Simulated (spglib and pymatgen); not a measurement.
Simulated powder pattern, Cu Kα1, λ = 1.54056 Å (kinematic, ideal powder, no thermal factors, no anomalous dispersion; the 14 strongest lines at most, above 1 %, up to 2θ = 90°):

```tsv
2θ (°)	I/Imax (%)
16.97	99
19.94	25
21.85	100
22.68	37
26.45	29
28.19	54
33.01	97
33.98	57
35.50	35
37.62	33
37.96	43
38.54	63
40.23	76
45.36	25
```

Q: Which structure gives this pattern?
A) CaSiPt, P2₁/c (No. 14), a = 5.9126 Å, b = 5.9247 Å, c = 7.6263 Å, α = γ = 90.00°, β = 117.98°
B) CaSi3Pt, I4mm (No. 107), a = b = 4.2303 Å, c = 9.8433 Å, α = β = γ = 90.00°
C) CaSiPt, P2₁3 (No. 198), a = b = c = 6.3516 Å, α = β = γ = 90.00°
D) CaSiPt, Pnma (No. 62), a = 7.1741 Å, b = 4.3725 Å, c = 7.2600 Å, α = β = γ = 90.00°

A: A, CaSiPt, P2₁/c (No. 14), a = 5.9126 Å, b = 5.9247 Å, c = 7.6263 Å, α = γ = 90.00°, β = 117.98°

Other candidates: CaSiPt, DFT-relaxed, Materials Project mp-4478; CaSi3Pt, DFT-relaxed, Materials Project mp-1069604; CaSiPt, DFT-relaxed, Materials Project mp-8983.

Coordinates from mp-8982 of the Materials Project (computed, not measured). (spglib and pymatgen; tolerance 0.01 Å.)
